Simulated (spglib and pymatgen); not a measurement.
## BiRhS in P2₁3

```cif
data_Bi4Rh4S4
_chemical_formula_sum 'Bi4 Rh4 S4'
_space_group_name_H-M_alt 'P213'
_space_group_IT_number 198
_space_group_name_Hall 'P 2ac 2ab 3'
_cell_length_a 6.22212
_cell_length_b 6.22212
_cell_length_c 6.22212
_cell_angle_alpha 90.000
_cell_angle_beta 90.000
_cell_angle_gamma 90.000
loop_
_atom_site_label
_atom_site_type_symbol
_atom_site_symmetry_multiplicity
_atom_site_Wyckoff_symbol
_atom_site_fract_x
_atom_site_fract_y
_atom_site_fract_z
_atom_site_occupancy
Bi1 Bi 4 a 0.37264 0.37264 0.37264 1
Rh1 Rh 4 a 0.02201 0.02201 0.02201 1
S1 S 4 a 0.61889 0.61889 0.61889 1
```

Q: State what symmetry allows for the dielectric, piezoelectric and elastic tensors.

A: 
| Property | Value |
|---|---|
| Point group | 23 |
| Centre of inversion | no |
| Chiral (Sohncke) group | yes |
| Spontaneous polarisation | forbidden |
| Dielectric tensor | 1 independent; non-zero ε11, ε22, ε33 |
| Piezoelectric tensor | 1 independent; non-zero d14, d25, d36 |
| Elastic tensor | 3 independent; non-zero C11, C12, C13, C22, C23, C33, C44, C55, C66 |

(Cartesian frame: a along x, b in the xy plane; Voigt indices.)

Coordinates from mp-1103098 of the Materials Project (computed, not measured). Analysis: spglib and pymatgen, 0.01 Å.
